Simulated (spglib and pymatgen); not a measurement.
Film: Sr(CuSb)2, P4/nmm, origin choice 1 (No. 129), a = b = 4.5663 Å, c = 10.7594 Å, α = β = γ = 90.00°.

Substrate: AlN, P6₃mc (No. 186), a = b = 3.1286 Å, c = 5.0170 Å, α = β = 90.00°, γ = 120.00°; face (100).

How well do low-index faces of Sr(CuSb)2 match AlN (100)? Give a small common cell within about 3 % in length and 1 % in angle.

This is not unique; one that fits is lattice matching after Zur and McGill, cells up to 250 Å², about 3 % in length and 1 % in angle, strain as put on the film; geometry alone, chemistry at the interface ignored.

```json
[
 {"film face": "(001)", "film meshes": "none", "substrate meshes": "–", "area (Å²)": "–", "side 1 (Å)": "–", "side 2 (Å)": "–", "angle (°)": "–", "strain 1 (%)": "–", "strain 2 (%)": "–"},
 {"film face": "(100)", "film meshes": "none", "substrate meshes": "–", "area (Å²)": "–", "side 1 (Å)": "–", "side 2 (Å)": "–", "angle (°)": "–", "strain 1 (%)": "–", "strain 2 (%)": "–"},
 {"film face": "(110)", "film meshes": "none", "substrate meshes": "–", "area (Å²)": "–", "side 1 (Å)": "–", "side 2 (Å)": "–", "angle (°)": "–", "strain 1 (%)": "–", "strain 2 (%)": "–"},
 {"film face": "(101)", "film meshes": "4", "substrate meshes": "14", "area (Å²)": "219.7", "side 1 (Å)": "11.83", "side 2 (Å)": "18.58", "angle (°)": "89.3", "strain 1 (%)": "+1.2", "strain 2 (%)": "+1.7"}
]
```

AlN: Structure: Materials Project mp-661, relaxed with DFT.

Structure: Materials Project mp-505515, relaxed with DFT. (spglib and pymatgen; tolerance 0.01 Å.)
